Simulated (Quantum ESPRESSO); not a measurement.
Output of a Quantum ESPRESSO run (abridged):

```
     Message from routine setup:
     using ibrav=0 with symmetry is DISCOURAGED, use correct ibrav instead
     G-vector sticks info
     --------------------
     sticks:   dense  smooth     PW     G-vecs:    dense   smooth      PW
     Sum         745     379    121                13635     4909     941

     bravais-lattice index     =            0
     lattice parameter (alat)  =       5.8368  a.u.
     unit-cell volume          =     140.6046 (a.u.)^3
     number of atoms/cell      =            2
     number of atomic types    =            2
     number of electrons       =        18.00
     number of Kohn-Sham states=           13
     kinetic-energy cutoff     =      40.0000  Ry
     charge density cutoff     =     320.0000  Ry
     scf convergence threshold =      1.0E-09
     mixing beta               =       0.7000
     number of iterations used =            8  plain     mixing
     Exchange-correlation= SLA  PW   PSX  PSC
                           (   1   4  10   8   0   0   0)

     crystal axes: (cart. coord. in units of alat)
               a(1) = (   0.000000   0.707107   0.707107 )
               a(2) = (   0.707107   0.000000   0.707107 )
               a(3) = (   0.707107   0.707107   0.000000 )

     reciprocal axes: (cart. coord. in units 2 pi/alat)
               b(1) = ( -0.707107  0.707107  0.707107 )
               b(2) = (  0.707107 -0.707107  0.707107 )
               b(3) = (  0.707107  0.707107 -0.707107 )

     ./nb_pbesol_v1.uspp.F.UPF
     Pseudo is Ultrasoft + core correction, Zval = 13.0
     Using radial grid of  887 points,  6 beta functions with:
     Q(r) pseudized with  6 coefficients,  rinner =    1.000   1.000   1.000
                                                       1.000   1.000

     ./n_pbesol_v1.2.uspp.F.UPF
     Pseudo is Ultrasoft + core correction, Zval =  5.0
     Using radial grid of  729 points,  4 beta functions with:
     Q(r) pseudized with  8 coefficients,  rinner =    0.900   0.900   0.900

     atomic species   valence    mass     pseudopotential
     Nb               13.00    92.90640     Nb( 1.00)
     N                 5.00    14.00700     N ( 1.00)

     48 Sym. Ops., with inversion, found

   Cartesian axes

     site n.     atom                  positions (alat units)
         1        Nb     tau(   1) = (   0.0000000   0.0000000   0.0000000  )
         2        N      tau(   2) = (   0.7071068   0.7071068   0.7071068  )

   Crystallographic axes

     site n.     atom                  positions (cryst. coord.)
         1        Nb     tau(   1) = (  0.0000000  0.0000000  0.0000000  )
         2        N      tau(   2) = (  0.5000000  0.5000000  0.5000000  )

     number of k points=    84  Gaussian smearing, width (Ry)=  0.0073
                       cart. coord. in units 2pi/alat
        k(    1) = (   0.0000000   0.0000000   0.0000000), wk =   0.0009103
        k(    2) = (   0.0543928   0.0543928  -0.0543928), wk =   0.0072827
        k(    3) = (   0.1087857   0.1087857  -0.1087857), wk =   0.0072827
   [... 81 lines left out ...]

     Dense  grid:    13635 G-vectors     FFT dimensions: (  36,  36,  36)

     Smooth grid:     4909 G-vectors     FFT dimensions: (  24,  24,  24)

     Initial potential from superposition of free atoms

     starting charge      17.9975, renormalised to      18.0000

     Self-consistent Calculation

     iteration #  1     ecut=    40.00 Ry     beta= 0.70
     Davidson diagonalization with overlap

---- Real-time Memory Report at c_bands before calling an iterative solver
            89 MiB given to the printing process from OS
            28 MiB allocation reported by mallinfo(arena+hblkhd)
------------------
     ethr =  1.00E-02,  avg # of iterations =  2.1

     total energy              =    -137.72194845 Ry
     estimated scf accuracy    <       0.88043099 Ry

     iteration #  2     ecut=    40.00 Ry     beta= 0.70
     Davidson diagonalization with overlap

---- Real-time Memory Report at c_bands before calling an iterative solver
           108 MiB given to the printing process from OS
            40 MiB allocation reported by mallinfo(arena+hblkhd)
------------------
     ethr =  4.89E-03,  avg # of iterations =  2.4

     total energy              =    -137.71266924 Ry
     estimated scf accuracy    <       2.50820210 Ry

     iteration #  3     ecut=    40.00 Ry     beta= 0.70
     Davidson diagonalization with overlap

---- Real-time Memory Report at c_bands before calling an iterative solver
           110 MiB given to the printing process from OS
            40 MiB allocation reported by mallinfo(arena+hblkhd)
------------------
     ethr =  4.89E-03,  avg # of iterations =  2.0

     total energy              =    -138.19356964 Ry
     estimated scf accuracy    <       0.01458730 Ry

   [... 8 blocks of this kind left out ...]

     iteration # 12     ecut=    40.00 Ry     beta= 0.70
     Davidson diagonalization with overlap

---- Real-time Memory Report at c_bands before calling an iterative solver
           112 MiB given to the printing process from OS
            41 MiB allocation reported by mallinfo(arena+hblkhd)
------------------
     ethr =  4.52E-11,  avg # of iterations =  1.5

     total energy              =    -138.19111049 Ry
     estimated scf accuracy    <          2.8E-09 Ry

     iteration # 13     ecut=    40.00 Ry     beta= 0.70
     Davidson diagonalization with overlap

---- Real-time Memory Report at c_bands before calling an iterative solver
           112 MiB given to the printing process from OS
            41 MiB allocation reported by mallinfo(arena+hblkhd)
------------------
     ethr =  1.57E-11,  avg # of iterations =  2.0

     End of self-consistent calculation

          k = 0.0000 0.0000 0.0000 (   609 PWs)   bands (ev):

   -35.2557 -10.9241 -10.9241 -10.9241   3.3601  17.6484  17.6484  17.6484
    18.9492  18.9492  18.9492  20.8533  20.8533

     occupation numbers
     1.0000   1.0000   1.0000   1.0000   1.0000   1.0000   1.0000   1.0000
     1.0000   1.0000   1.0000   0.9974   0.9974

          k = 0.0544 0.0544-0.0544 (   600 PWs)   bands (ev):

   -35.2473 -10.9955 -10.9298 -10.9298   3.4962  16.9568  17.1083  17.1083
    19.1698  19.1698  19.3173  21.4690  21.4690

     occupation numbers
     1.0000   1.0000   1.0000   1.0000   1.0000   1.0000   1.0000   1.0000
     1.0000   1.0000   1.0000   0.0000   0.0000

   [... 82 blocks of this kind left out ...]

     the Fermi energy is    21.0508 ev

!    total energy              =    -138.19111049 Ry
     estimated scf accuracy    <          1.9E-10 Ry
     smearing contrib. (-TS)   =      -0.00022399 Ry
     internal energy E=F+TS    =    -138.19088650 Ry

     The total energy is F=E-TS. E is the sum of the following terms:
     one-electron contribution =      -4.32195756 Ry
     hartree contribution      =      14.85905969 Ry
     xc contribution           =     -23.80961248 Ry
     ewald contribution        =    -124.91837615 Ry

     convergence has been achieved in  13 iterations

     Forces acting on atoms (cartesian axes, Ry/au):

     atom    1 type  1   force =     0.00000000   -0.00000000   -0.00000000
     atom    2 type  2   force =    -0.00000000    0.00000000    0.00000000

     Total force =     0.000000     Total SCF correction =     0.000000

          total   stress  (Ry/bohr**3)                   (kbar)     P=       22.63
   0.00015382  -0.00000000  -0.00000000           22.63       -0.00       -0.00
  -0.00000000   0.00015382  -0.00000000           -0.00       22.63       -0.00
  -0.00000000  -0.00000000   0.00015382           -0.00       -0.00       22.63

   JOB DONE.
```

Problem. Reconstruct the input of this run.

Solution. Other spellings and defaults could give the same log, and not every line can be read from it. The input that was run (DFT, PBEsol, plane waves, GBRV 1.5 ultrasoft (PBESOL) pseudopotentials):

```fortran
&CONTROL
   calculation = 'scf'
   prefix = 'pwscf'
   outdir = './tmp/'
   pseudo_dir = './'
   verbosity = 'high'
   tprnfor = .true.
   tstress = .true.
/
&SYSTEM
   ibrav = 0
   nat = 2
   ntyp = 2
   ecutwfc = 40
   ecutrho = 320
   occupations = 'smearing'
   smearing = 'gaussian'
   degauss = 0.0073499
/
&ELECTRONS
   conv_thr = 1.0d-9
/
ATOMIC_SPECIES
Nb    92.9064  nb_pbesol_v1.uspp.F.UPF
N     14.0070  n_pbesol_v1.2.uspp.F.UPF
CELL_PARAMETERS {angstrom}
   0.0000000000     2.1840250000     2.1840250000
   2.1840250000     0.0000000000     2.1840250000
   2.1840250000     2.1840250000     0.0000000000
ATOMIC_POSITIONS {crystal}
Nb    0.0000000000    0.0000000000    0.0000000000
N     0.5000000000    0.5000000000    0.5000000000
K_POINTS {automatic}
13 13 13  0 0 0
```

The starting cell has typed, rounded lattice constants, without a prior relaxation at this level. Its lattice was rescaled by up to half a per cent. Spin polarisation is off.
